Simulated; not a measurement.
**What BaLiGe (built on the sites of a database entry of BaLiSi) distorts into**

Aim: this structure of BaLiGe (built on the sites of a database entry of BaLiSi) is to be tested for unstable modes, and one is followed downhill.

Calculated with an electronic-structure code; DFT PBE+D4, scalar-relativistic, plane waves, PAW.

The structure was built from a prototype and need not be the compound's stable phase.

**1. The structure**

It takes space group P-6m2 (No. 187, hexagonal). The conventional cell has a = 4.945 Å, b = 4.945 Å, c = 3.894 Å, α = 90.00°, β = 90.00°, γ = 120.00°. Nearest to Ba lie 6 Ge at 3.46 Å and 6 Li at 3.46 Å. Nearest to Li lie 3 Ge at 2.86 Å and 6 Ba at 3.46 Å. Nearest to Ge lie 3 Li at 2.86 Å and 6 Ba at 3.46 Å. Farther neighbours are not listed.

As a file:

```cif
data_structure
_symmetry_space_group_name_H-M 'P 1'
_symmetry_Int_Tables_number 1
_cell_length_a 4.9451
_cell_length_b 4.9451
_cell_length_c 3.8936
_cell_angle_alpha 90.000
_cell_angle_beta 90.000
_cell_angle_gamma 120.000
_cell_volume 82.46
loop_
_atom_site_label
_atom_site_type_symbol
_atom_site_fract_x
_atom_site_fract_y
_atom_site_fract_z
_atom_site_occupancy
Ba1 Ba 0.66667 0.33333 0.00000 1
Li2 Li 0.00000 0.00000 0.50000 1
Ge3 Ge 0.33333 0.66667 0.50000 1
```

**2. Response at finite wavevector**

The cell comes from relaxations at this level that are not shown. Stability and thermal properties need the whole zone. Linear response on a 2×2×2 q mesh gives force constants as far as a supercell of that size would.

Input file input.yaml:

```yaml
crystal:
  lattice:
    - [4.9450818579, 2.8547e-06, 0.0]
    - [-2.4725434012, 4.2825650854, 0.0]
    - [0.0, 0.0, 3.8936167477]
  atoms:
    - { symbol: Ba, position: [0.6666666667, 0.3333333333, 0.0] }
    - { symbol: Li, position: [0.0, 0.0, 0.5] }
    - { symbol: Ge, position: [0.3333333333, 0.6666666667, 0.5] }
kpoints:
  mp_grid: { grid: [12, 12, 12] }
hamiltonian:
  xc: pbe
  dispersion: d4
scf:
  occupations: { method: methfessel_paxton, width: 0.2 }
output:
  eigenvalues: true
phonons:
  method: dfpt
  qmesh: [2, 2, 2]
  temperatures: { t_max: 1000, t_step: 50 }
  qpath:
    path:
      - [[0.0, 0.0, 0.0], [0.5, 0.0, 0.0], [0.33333333, 0.33333333, 0.0], [0.0, 0.0, 0.0], [0.0, 0.0, 0.5], [0.5, 0.0, 0.5], [0.33333333, 0.33333333, 0.5], [0.0, 0.0, 0.5]]
      - [[0.5, 0.0, 0.5], [0.5, 0.0, 0.0]]
      - [[0.33333333, 0.33333333, 0.5], [0.33333333, 0.33333333, 0.0]]
    npoints: 10
```

Started as:

```sh
> dft run input.yaml --threads 4 --pin off --max-ram 14336MiB --backend cpu --events-out ev --progress --plain --runs-dir out
```

Numbers of over 12 decimals in the logs are rounded to 6 here.

Log:

```text
Engine: dft, x86_64-unknown-linux-gnu
Pseudopotentials: kind: paw
Pseudopotential: Ba, paw, valence charge 10, recommended cutoff 420 eV (normal), Ba.paw
Pseudopotential: Li, paw, valence charge 3, recommended cutoff 420 eV (normal), Li.paw
Pseudopotential: Ge, paw, valence charge 14, recommended cutoff 420 eV (normal), Ge.paw
Functional definition: PBE
  parameter kappa = 0.804
  parameter beta = 0.066725
  exchange = pbe_x(kappa = kappa, mu = beta*pi^2/3)
  correlation = pbe_c(beta = beta)
Crystal: 3 atoms, lattice volume = 82.458 Å³
Basis set: ecut = 420 eV, 1639 PW (Γ), exchange–correlation on 72×72×54 points (8 copies of the dense FFT grid, shifted against one another)
Bands: 18, of which v1, the nominal top of the filled ones, is band 14 counted from 1 (13 counted from 0)
Symmetry: 12 space group operations
k-points: 133 of 1728 (time reversal used)
Non-local potential: Ba, projectors of the file, l = 0: 3, l = 1: 2, l = 2: 2, l = 3: 2
Non-local potential: Li, projectors of the file, l = 0: 3, l = 1: 2, l = 2: 1
Non-local potential: Ge, projectors of the file, l = 0: 2, l = 1: 2, l = 2: 3, l = 3: 1
PAW form: soft (Blöchl's): semilocal exchange-correlation on the pseudo side does not see the compensation charge
PAW one-centre angular grid: Ba, 194 points (default); XC on 64 Gauss nodes
PAW one-centre angular grid: Li, 110 points (default); XC on 64 Gauss nodes
PAW one-centre angular grid: Ge, 590 points (default); XC on 64 Gauss nodes
Initial density: superposition of atomic densities (neutral atoms: chi_scale 0, normalization atom), corrected by the library's trained network
Initial wavefunctions: pseudopotential atomic-orbital guess
Functional: x = pbe(κ = 0.804, μ = 0.219515), c = pbe(β = 0.066725)
SCF iter   1: F=—  HF=-10450.803016 eV  |F-HF|=—  |Δ(HF+E_count)|=         —  Δρ=1.38e-3  dr2=3.64e-3  ethr=1.77e-3  ⟨swp⟩=8.7  Hψ=13802  notcnv=0
preconditioner: auto → Kerker (q_TF=auto, 2.265 Å⁻¹)  [metal: Δε(μ)=0.015 eV  Ē_g=10.165 eV  σ=0.200 eV  W_gap=0.06  n_scr=20 (ndim 8)  ℏωp=14.7 eV  f_vac=0.000  D(μ)=1.50/eV (n_scr^D=8)]
SCF iter   2: F=—  HF=-10450.802605 eV  |F-HF|=—  |Δ(HF+E_count)|=   4.11e-4  S|Δr|=    0.00e0  Δρ=9.17e-4  dr2=1.81e-3  ethr=1.35e-5  ⟨swp⟩=1.8  Hψ=4029  notcnv=0
SCF iter   3: F=—  HF=-10450.802309 eV  |F-HF|=—  |Δ(HF+E_count)|=   2.96e-4  S|Δr|=    0.00e0  Δρ=2.70e-4  dr2=6.63e-5  ethr=6.72e-6  ⟨swp⟩=2.1  Hψ=3013  notcnv=0
SCF iter   4: F=—  HF=-10450.802259 eV  |F-HF|=—  |Δ(HF+E_count)|=   4.95e-5  S|Δr|=    0.00e0  Δρ=1.52e-4  dr2=1.99e-5  ethr=2.46e-7  ⟨swp⟩=2.0  Hψ=3871  notcnv=0
SCF iter   5: F=—  HF=-10450.802265 eV  |F-HF|=—  |Δ(HF+E_count)|=   5.74e-6  S|Δr|=    0.00e0  Δρ=3.99e-5  dr2=3.02e-6  ethr=7.36e-8  ⟨swp⟩=2.0  Hψ=3932  notcnv=0
SCF iter   6: F=—  HF=-10450.802263 eV  |F-HF|=—  |Δ(HF+E_count)|=   1.81e-6  S|Δr|=    0.00e0  Δρ=1.41e-5  dr2=2.67e-7  ethr=1.12e-8  ⟨swp⟩=2.6  Hψ=3530  notcnv=0
SCF iter   7: F=—  HF=-10450.802263 eV  |F-HF|=—  |Δ(HF+E_count)|=   4.57e-8  S|Δr|=    0.00e0  Δρ=3.33e-6  dr2=1.37e-8  ethr=9.90e-10  ⟨swp⟩=2.3  Hψ=3947  notcnv=0
SCF iter   8: F=—  HF=-10450.802263 eV  |F-HF|=—  |Δ(HF+E_count)|=  5.88e-10  S|Δr|=    0.00e0  Δρ=6.33e-7  dr2=4.37e-10  ethr=5.06e-11  ⟨swp⟩=2.0  Hψ=4030  notcnv=0
SCF iter   9: F=—  HF=-10450.802263 eV  |F-HF|=—  |Δ(HF+E_count)|=  1.40e-10  S|Δr|=    0.00e0  Δρ=1.98e-7  dr2=4.39e-11  ethr=1.62e-12  ⟨swp⟩=2.0  Hψ=3482  notcnv=0
SCF iter  10: F=-10450.802263 eV  HF=-10450.802263 eV  |F-HF|=1.82e-12  |Δ(HF+E_count)|=  1.82e-12  S|Δr|=    0.00e0  Δρ=3.28e-8  dr2=9.10e-13  ethr=1.00e-12  ⟨swp⟩=6.5  Hψ=12013  notcnv=0
SCF 1 converged in 10 iterations: F = -10450.802263 eV  dr2 = 9.10e-13
  greatest PAW one-centre occupation: 1.000 electrons in one spin orbital (limit 2), on the Li atom at site 1 (counted from 0), in its partial waves of l = 0
phonons: the bands overlap, so this run is a metal and interpolates without the dipole-dipole term. If the crystal is really an insulator or semiconductor, its LO-TO splitting is missing
NSCF: frozen V_eff on 133 k-points
NSCF: frozen V_eff on 518 k-points
DFPT response loops at q = (0, 0, 0) (fractional): preconditioner auto → Kerker (q_TF=auto, 2.265 Å⁻¹) (partly filled bands, converged f_vac=0.000); β = 1.00, the filter's whole step (`scf.mixing.beta` (0.50) is not read by the response loops under this deck's `scf.mixing.preconditioner`; to damp them name `kerker` or `kerker_dos`, under which they read `scf.mixing.beta`, and type it under 1.00, their step now; both keys bind the ground state too); Broyden in place of MSR1
NSCF: frozen V_eff on 1036 k-points
DFPT response loops at q = (0, 0, -0.5) (fractional): mixed as the last ones told, above
NSCF: frozen V_eff on 1036 k-points
DFPT response loops at q = (0, -0.5, 0) (fractional): mixed as the last ones told, above
NSCF: frozen V_eff on 1036 k-points
DFPT response loops at q = (0, -0.5, -0.5) (fractional): mixed as the last ones told, above
SCF converged after 10 iterations
Stability not checked: this state was not tested for a lower state beside it, because cold or Methfessel-Paxton smearing, or corrected tetrahedra, fill the levels in a way that the test cannot read (fill_not_monotonic; see scf.lower_state_search)
Free energy (F): -10450.802263 eV
Harris-Foulkes:  -10450.802263 eV  (|F-HF|=1.82e-12)
Internal energy: -10450.802967 eV  (E = F + TS)
E sigma→0 (E₀):  -10450.802439 eV
Entropy (-TS):   0.000704 eV (0.235 meV/atom)
Fermi energy:    6.851026 eV
--- Per-component energies (eV) ---
  E_band       = -290.380890
  E_kinetic    = 301.669137
  E_local      = -3099.813516  (includes V_loc(G=0)·N_el)
  E_nonlocal   = 440.695257
  E_hartree    = 1319.977595
  E_xc         = -254.252687
  E_vxc        = -213.905905  (∫ρ·V_xc dr)
  E_paw        = -7265.391355  (= ΣΔE_a)
  E_vpaw       = -358.981380  (= ΣTr[D̂ρ^β])
  E_aug_tail   = 0.000337  (compensation charges beyond the density's cutoff)
  E_ewald      = -1893.236483
  E_disp       = -0.451253  (pairwise vdW)
  E_smearing   = 0.000704  (= −TS)
  E_closure    = -0.000000  (closes the sum)
  Σ components = -10450.802263   (vs F -10450.802263, Δ=0.00e0)
--- Band table (eV; the first three rows and the last of 133) ---
  k-point 0: bands = [... 10 lower, -0.7855, 6.1764, 6.1764, 7.9099, 8.2979, 9.0696, 10.8869, 10.8869]
  k-point 1: bands = [... 10 lower, -0.7128, 6.2276, 6.2276, 7.6775, 8.2802, 9.2804, 10.3669, 10.3669]
  k-point 2: bands = [... 10 lower, -0.5124, 6.3752, 6.3752, 6.9030, 8.7158, 9.6330, 9.6344, 9.6344]
  k-point 132: bands = [... 10 lower, 0.0583, 5.1655, 5.8583, 6.9743, 8.0172, 9.9451, 10.4913, 12.5283]
--- Phonons (Γ-DFPT): 6 representative perturbations + reference (Σ response iterations 19) ---
  ASR residual: 1.716e-5 → 0.000e0 eV/Å²; symmetrization residual: 1.330e-6 eV/Å²
  pairwise dispersion correction: d4 (s6 = 1.0, s8 = 0.95948085, s9 = 1.0, a1 = 0.38574991, a2_bohr = 4.80688534), with the weights of each atom's references fixed at the reference crystal's, and the forces and stress that the weights' published response gives there kept as a pressure on the atom's counted neighbours (hamiltonian.dispersion)
  ASR residual per site (eV/Å²): 9.47e-6 7.02e-6 1.72e-5
  Γ frequencies (cm⁻¹): 0.00 0.00 0.00 103.61 111.82 111.82 247.15 297.22 297.22
--- Phonons (arbitrary-q DFPT): 4 irreducible q on the 2×2×2 mesh ---
  q = [0.0000, 0.0000, 0.0000] (star 1, of the zone-centre solve; hermiticity 9.35e-7, symmetrization 9.81e-8): -0.00 -0.00 0.00 103.61 111.82 111.82 247.15 297.22 297.22
  q = [0.0000, 0.0000, -0.5000] (star 1, 6 solved perturbations in 1953 linear systems a pass and spin channel, the states on 518 of 1728 k-point pairs; hermiticity 6.44e-7, symmetrization 1.52e-7): -97.04 71.44 71.44 91.18 91.18 97.89 253.21 301.60 301.60
  q = [0.0000, -0.5000, 0.0000] (star 3, 9 solved perturbations in 4011 linear systems a pass and spin channel, the states on 518 of 1728 k-point pairs; hermiticity 9.40e-7, symmetrization 2.41e-7): 56.56 60.96 87.24 88.37 112.23 129.98 235.69 299.64 303.36
  q = [0.0000, -0.5000, -0.5000] (star 3, 9 solved perturbations in 4011 linear systems a pass and spin channel, the states on 518 of 1728 k-point pairs; hermiticity 6.40e-7, symmetrization 5.07e-7): -104.96 67.10 73.84 74.23 111.10 126.03 260.39 292.76 295.09
  sum rule: each row above includes the acoustic sum rule's correction from the zone centre's row sums; it moved no ω² by more than (0.52 cm⁻¹)²
  mesh force constants: q→R imaginary residual 1.54e-17; ASR residual 1.716e-5 → 0.000e0 eV/Å²; symmetrization residual 3.109e-15 eV/Å²
  interpolated dispersion: 93 rows × 9 modes
  density of states and harmonic sums: on the 16×16×16 q-mesh, interpolated from the force constants of a 2×2×2 supercell (no non-analytic term)
  largest difference from the sums on the solved wave vectors: F 7.94e-2 eV, S 9.96e-5 and C_V 2.44e-5 eV/K
  zero-point energy: 0.080931 eV/cell   skipped modes (ω ≤ 0): 175, of them read as no rigid motion or as one in doubt: 172 (6.401e-1 modes/cell left out, lowest -104.96 cm⁻¹)   left out of the sums: 7.12e-2 of the cell's modes: C_V's classical limit lies that fraction below 3 k_B per atom; for a crystal, a wire or a layer, F and S can be off by more, and a phonons.interpolated_qmesh denser along its periods is the remedy for the sampling
```

Wall time 6 min (4 threads of Intel Xeon Platinum 8488C (Sapphire Rapids), shared host); peak memory 2.2 GiB; 23 min of CPU time.

Reading the cycles: dr2 is the Hartree energy of the density residual (eV), the measure of convergence; HF is the Harris–Foulkes estimate of the energy, which meets the free energy F at convergence.

Numbers from this step:

```
volume per atom                                         : 27.49 Å³
gap on the k-mesh                                       : 0 eV
sum-rule residual before enforcement                    : 1.72e-5 eV/Å²
lowest frequency on the path                            : -105.0 cm⁻¹
point group                                             : -6m2
highest frequency on the path or at a solved wavevector : 304 cm⁻¹
highest optical mode at the zone centre (no LO-TO term) : 297.2 cm⁻¹
lowest optical zone-centre mode                         : 103.6 cm⁻¹
lowest mode on the q mesh (acoustic modes at Γ apart)   : -105.0 cm⁻¹
```

Frequencies (cm⁻¹) solved at each irreducible wavevector; negative means imaginary. Frequencies by wavevector, by row:

```
q in reciprocal lattice units  star  mode 1  mode 2  mode 3  mode 4  mode 5  mode 6  mode 7  mode 8  mode 9
                        0 0 0     1       0       0       0   103.6   111.8   111.8   247.2   297.2   297.2
                     0 0 -0.5     1     -97    71.4    71.4    91.2    91.2    97.9   253.2   301.6   301.6
                     0 -0.5 0     3    56.6      61    87.2    88.4   112.2     130   235.7   299.6   303.4
                  0 -0.5 -0.5     3    -105    67.1    73.8    74.2   111.1     126   260.4   292.8   295.1
```

Interpolated from a 2×2×2 q mesh, rough between the solved points. Phonon branches along the path, in cm⁻¹:

```
    point  branch 1  branch 2  branch 3  branch 4  branch 5  branch 6  branch 7  branch 8  branch 9
        Γ         0         0         0       104       112       112       247       297       297
  halfway        38        39        67        97       113       118       242       299       300
        M        57        61        87        88       112       130       236       300       303
  halfway        62        63        83        87       117       130       235       300       304
        K        64        72        76        86       121       131       234       300       304
  halfway        44        45        72        95       115       118       240       299       301
        Γ         0         0         0       104       112       112       247       297       297
  halfway       -52        43        43        91       106       106       250       299       299
        A       -97        71        71        91        91        98       253       302       302
  halfway      -102        73        74        75       102       117       257       297       298
        L      -105        67        74        74       111       126       260       293       295
  halfway      -104        62        68        83       114       124       261       292       296
        H      -104        56        68        86       119       120       261       291       296
  halfway      -103        69        72        79       104       119       258       296       298
        A       -97        71        71        91        91        98       253       302       302
jump to L      -105        67        74        74       111       126       260       293       295
  halfway       -50        64        65        85       112       128       249       296       299
        M        57        61        87        88       112       130       236       300       303
jump to H      -104        56        68        86       119       120       261       291       296
  halfway       -48        66        66        82       121       125       249       298       298
        K        64        72        76        86       121       131       234       300       304
```

The phonon branches as a text plot (rows in cm⁻¹):

```
    295 |********************************************************
    278 |
    261 |                       *********************     **
    244 |******      ***********                     *****  ****
    227 |      ******                                           *
    210 |
    193 |
    176 |
    159 |
    142 |
    125 |   ***********             ************   **************
    108 |********     *********   *********  *************
     91 |  *************    ********      ****  ***   *******   *
     74 |   **   ******         **********************  *********
     57 |  * ********* **     **         *****       ********  **
     40 |  **         **     *
     23 |**             **  *                          *      *
      6 |*               ***
    -11 |                  *
    -28 |                   **
    -45 |                                             *      *
    -62 |                     *                             *
    -79 |                      *                     *
    -96 |                       *********************     **
         Γ     M   K      Γ      A     L   H     A|L    M|H     K
```

Symmetry leaves 4 wavevectors to solve. The lowest mode among them, the acoustic zeros apart, lies at q = (0, -0.5, -0.5) and is imaginary, 105.0i cm⁻¹, so the energy falls along it.

**3. The mode frozen in, largest atomic shift 0 Å**

The mode followed lies at q = (0, -0.5, -0.5) with frequency 105.0i cm⁻¹, the softest among the wavevectors solved. At small amplitude the distorted cell has space group no. 44 by a symmetry search on the positions. The undistorted cell that holds it gives the zero of energy on the same k mesh.

System of this step: BaLiGe (built on the sites of a database entry of BaLiSi). It takes space group P-6m2 (No. 187, hexagonal). Conventional cell: a = 4.945 Å, b = 4.945 Å, c = 3.894 Å, α = 90.00°, β = 90.00°, γ = 120.00°. Nearest to Ba lie 6 Ge at 3.46 Å and 6 Li at 3.46 Å. Nearest to Li lie 3 Ge at 2.86 Å and 6 Ba at 3.46 Å. Nearest to Ge lie 3 Li at 2.86 Å and 6 Ba at 3.46 Å. Farther neighbours are not listed.

Input file input.yaml:

```yaml
crystal:
  lattice:
    - [-4.9450818579, -2.8547e-06, 0.0]
    - [-2.4725384567, -4.2825679401, -3.8936167477]
    - [-2.4725384567, -4.2825679401, 3.8936167477]
  atoms:
    - { symbol: Ba, position: [0.6666666667, 0.3333333333, 0.3333333333] }
    - { symbol: Ba, position: [0.6666666667, 0.8333333333, 0.8333333333] }
    - { symbol: Li, position: [0.0, 0.25, 0.75] }
    - { symbol: Li, position: [1.0, 0.75, 0.25] }
    - { symbol: Ge, position: [0.3333333333, 0.9166666667, 0.4166666667] }
    - { symbol: Ge, position: [0.3333333333, 0.4166666667, 0.9166666667] }
kpoints:
  mp_grid: { grid: [8, 8, 8] }
hamiltonian:
  xc: pbe
  dispersion: d4
scf:
  occupations: { method: methfessel_paxton, width: 0.2 }
output:
  forces: true
  stress: true
  eigenvalues: true
```

Log:

```text
[...]
Crystal: 6 atoms, lattice volume = 164.915 Å³
Basis set: ecut = 420 eV, 3239 PW (Γ), exchange–correlation on 72×90×90 points (8 copies of the dense FFT grid, shifted against one another)
Bands: 33, of which v1, the nominal top of the filled ones, is band 27 counted from 1 (26 counted from 0)
Symmetry: 8 space group operations
[...]
k-points: 95 of 512 (time reversal used)
[...]
k-point 0: bands = [... 23 lower, 5.8686, 6.0545, 6.1762, 6.1765, 7.8255, 7.9097, 8.2979, 9.0690, ... 2 higher]
  k-point 1: bands = [... 23 lower, 5.9292, 6.0961, 6.1460, 6.2256, 7.8280, 7.8643, 8.3637, 9.1755, ... 2 higher]
  k-point 2: bands = [... 23 lower, 5.9240, 6.0947, 6.2797, 6.3499, 7.4690, 7.9953, 8.6376, 9.3063, ... 2 higher]
  k-point 94: bands = [... 23 lower, 5.2173, 6.3259, 6.3259, 6.9310, 6.9310, 8.3652, 8.3652, 9.8622, ... 2 higher]
[key lines of the parts left out:]
SCF converged after 7 iterations
Free energy (F): -20901.606532 eV
Fermi energy:    6.850047 eV
P = ⅓ Tr σ = 0.0003 GPa (0.003 kbar)
```

It took 7.1 s on 4 threads; peak memory 0.77 GiB; 27 s of CPU time.

Numbers from this step:

| Property | Result |
| --- | --- |
| pressure | 3.12e-4 GPa |
| energy from the undistorted cell | 0 meV/atom |

The run ends at a pressure of 0.00 GPa, with forces up to 0.0016 eV/Å.

(Continued in part 2 of 3.)

[Logs are printed without paths, hosts, clocks, repeated set-up lines and the standing remarks that a program may print on its own settings, such as how far it seeks lower states.]

[Hosts, paths, dates, database ids (printed as entryN), source tags and the programs' standing remarks are cut or masked in the printed files.]
